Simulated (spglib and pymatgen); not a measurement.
Simulated powder pattern, Fe Kα, λ = 1.93735 Å (kinematic, ideal powder, no thermal factors, no anomalous dispersion; the 14 strongest lines at most, above 1 %, up to 2θ = 90°):

```tsv
2θ (°)	I/Imax (%)
25.71	12
26.90	19
41.16	21
45.32	49
47.97	100
48.24	20
52.83	22
53.50	64
56.30	88
80.85	6.6
81.32	11
83.72	9.6
85.66	43
85.77	5.7
```

**Question.** To which candidate does the pattern belong?
(A) Tm3Ni7B2, P6₃/mmc (No. 194), a = b = 5.0283 Å, c = 14.2346 Å, α = β = 90.00°, γ = 120.00°
(B) Tm(BIr)4, P4₂/nmc, origin choice 1 (No. 137), a = b = 5.3735 Å, c = 7.4087 Å, α = β = γ = 90.00°
(C) Tm4Ni13C4, Cmmm (No. 65), a = 11.6326 Å, b = 11.9299 Å, c = 3.8250 Å, α = β = γ = 90.00°
(D) Tm5NiPb3, P6₃/mcm (No. 193), a = b = 8.9701 Å, c = 6.6046 Å, α = β = 90.00°, γ = 120.00°

**Answer.** A, Tm3Ni7B2, P6₃/mmc (No. 194), a = b = 5.0283 Å, c = 14.2346 Å, α = β = 90.00°, γ = 120.00°

Other candidates: Tm(BIr)4, DFT-relaxed, Materials Project mp-1178924; Tm5NiPb3, DFT-relaxed, Materials Project mp-640391; Tm4Ni13C4, DFT-relaxed, Materials Project mp-1191950.

Structure: Materials Project mp-1005955, relaxed with DFT. Worked out with spglib and pymatgen to 0.01 Å.
